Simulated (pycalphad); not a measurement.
**Effect of Y content in Cu-Y**

CALPHAD calculation (pycalphad, COST 507 light-alloy database (1999)), 1 atm. The data set is of 1999 and partly superseded. Amounts are mole fractions of atoms.

```csv
alloy,liquidus (K),first solid,solidus (K),phases at 725 K
Cu-12.12Y (wt.%),1167,FCC_A1,1153,"CU6Y 0.65, FCC_A1 0.35"
Cu-43.93Y (wt.%),1159,CU2Y_H,1113,"CU2Y_R 0.85, CUY 0.15"
Cu-62.01Y (wt.%),___,___,1070,___
Cu-78.08Y (wt.%),1382,HCP_A3,1070,"CUY 0.56, HCP_A3 0.44"
```

### Question
Complete the blanks.

### Answer

- Cu-62.01Y (wt.%), liquidus (K): 1208
- Cu-62.01Y (wt.%), first solid: CUY
- Cu-62.01Y (wt.%), phases at 725 K: CUY 0.92, HCP_A3 0.08

Database names, with the compositions (at.%) that they take in these runs: CU6Y: Cu 85-87 Y 13-15; CU2Y_R: Cu 67 Y 33; CUY: Cu 50 Y 50. FCC_A1 is fcc; HCP_A3 is hcp.
